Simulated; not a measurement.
## Parameter sweep on RbBa3 (I4/mmm, 4 atoms in the cell)

Space group I4/mmm (No. 139); a = 6.405 Å, b = 6.405 Å, c = 13.593 Å, α = 90.00°, β = 90.00°, γ = 90.00°

```json
[
 {"atom": "Rb", "site": "2a", "symmetry": "4/mmm", "x": "0.0000", "y": "0.0000", "z": "0.0000"},
 {"atom": "Ba", "site": "4d", "symmetry": "-4m2", "x": "0.0000", "y": "0.5000", "z": "0.2500"},
 {"atom": "Ba", "site": "2b", "symmetry": "4/mmm", "x": "0.0000", "y": "0.0000", "z": "0.5000"}
]
```
(The calculation used a cell of 4 atoms; values per cell refer to that cell.)

Base run A: r2SCAN, default PAW files made with PBE run with an electronic-structure code, self-consistent single point.

Its settings: basis.ecutwfc = 500 eV; kpoints.mp_grid.grid = 6 6 6; hamiltonian.xc = r2scan; hamiltonian.pseudopotentials = {kind: paw} (the program's default PAW files); scf.occupations.method = cold; scf.occupations.width = 0.1 eV.

The starting cell comes from a database of computed structures (which also holds hypothetical and non-ambient phases and stackings), without a prior relaxation at this level. The program's pressure includes its estimate of the finite-basis (Pulay) stress.

ΔF is the free energy per atom less that of run A. 

Runs:
- B: scf.algorithm: default → direct_min
- C: scf.eigensolver.kind: default (the program chose band_cg) → davidson
- D: basis.precision: default → f64
- E: scf.self_checks: default → high

```json
[
 {"run": "A", "ΔF (meV/atom)": "0.00", "pressure (GPa)": "0.23", "iterations": "7", "rough core time (s)": "20"},
 {"run": "B", "ΔF (meV/atom)": "0.00", "pressure (GPa)": "0.23", "iterations": "10", "rough core time (s)": "100"},
 {"run": "C", "ΔF (meV/atom)": "0.00", "pressure (GPa)": "0.23", "iterations": "9", "rough core time (s)": "30"},
 {"run": "D", "ΔF (meV/atom)": "0.00", "pressure (GPa)": "0.23", "iterations": "7", "rough core time (s)": "40"},
 {"run": "E", "ΔF (meV/atom)": "0.00", "pressure (GPa)": "0.23", "iterations": "7", "rough core time (s)": "20"}
]
```

Runs B, C, D, E ended on the same solution as A (within 1 meV/atom). The fewest iterations to that state were 7 (A, D, E); the most were 10.

Keys are those of the program.
